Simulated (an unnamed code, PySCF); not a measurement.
The pair A = CHN (SMILES C#N) (first 3 atoms), B = AsH3 (SMILES [AsH3]); geometry from B3LYP-D3(BJ)/def2-TZVP.
(charge 0, multiplicity 1):
```xyz
7

C      0.67961     0.21391    -0.39600
N      1.23491     0.01475     0.58634
H      0.16018     0.39958    -1.30912
As    -0.10622    -0.08052     3.70934
H      1.11668     0.82183     3.79745
H      0.74932    -1.33243     3.57444
H     -0.18589    -0.22426     5.22904
```

Cores are frozen in the correlated methods. Filled d and f shells under p-block atoms count as core. CBS(a, b) extrapolates the correlation energy as X⁻³ and adds the Hartree–Fock energy of set b.

Run with the unnamed code; PySCF for the dispersion terms. Values without a source in brackets are computed.

The monomers are drawn apart, rigid, along the line of their centres of mass. Counterpoise-corrected interaction energies (kcal/mol):

| level | R = 5.157 Å | R = 6.517 Å |
|---|---|---|
| PBE/def2-TZVPPD | -0.2920 | -0.0821 |
| PBE-D3(BJ)/def2-TZVPPD | -0.4775 | -0.1277 |
| wB97M-V/def2-TZVPPD | -0.4142 | -0.1231 |
| MP2/CBS(aug-cc-pVDZ, aug-cc-pVTZ) + ΔCCSD(T)/aug-cc-pVDZ | -0.4306 | -0.1286 |

**Question.** R is the distance of the centres of mass. Find the local exponent m of E ∝ R⁻ᵐ between the two points.

**Answer.** 
m = ln(E₁/E₂)/ln(R₂/R₁): PBE/def2-TZVPPD 5.4; PBE-D3(BJ)/def2-TZVPPD 5.6; wB97M-V/def2-TZVPPD 5.2; MP2/CBS(aug-cc-pVDZ, aug-cc-pVTZ) + ΔCCSD(T)/aug-cc-pVDZ 5.2. For scale, two fixed dipoles give m = 3, dipole and quadrupole 4, quadrupoles 5, and dispersion or dipole-induced dipole 6 at long range; at these distances several terms mix, and what is left of overlap and damping shifts m, so it need not match one of them.
